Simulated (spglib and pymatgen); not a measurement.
## YbBi2: one structure

YbBi$_{2}$: orthorhombic, a = 4.7486 Å, b = 17.0752 Å, c = 4.5964 Å, α = 90.00°, β = 90.00°, γ = 90.00°.

### Question
Compute d for (313) and (-1 1 0) and their interplanar angle.

### Answer
d(313) = 1.099 Å, d(-1 1 0) = 4.575 Å, angle between normals 130.7°; both lie in the zone [-3 -3 4].

### Question
Compute d for (212) and (-2 1 2) and their interplanar angle.

### Answer
d(212) = 1.644 Å, d(-2 1 2) = 1.644 Å, angle between normals 87.6°; both lie in the zone [0 -2 1].

### Question
Compute d for (012) and (231) and their interplanar angle.

### Answer
d(012) = 2.278 Å, d(231) = 1.978 Å, angle between normals 61.8°; both lie in the zone [-5 4 -2].

Structure: Materials Project mp-1024947, relaxed with DFT. Worked out with spglib and pymatgen to 0.01 Å.
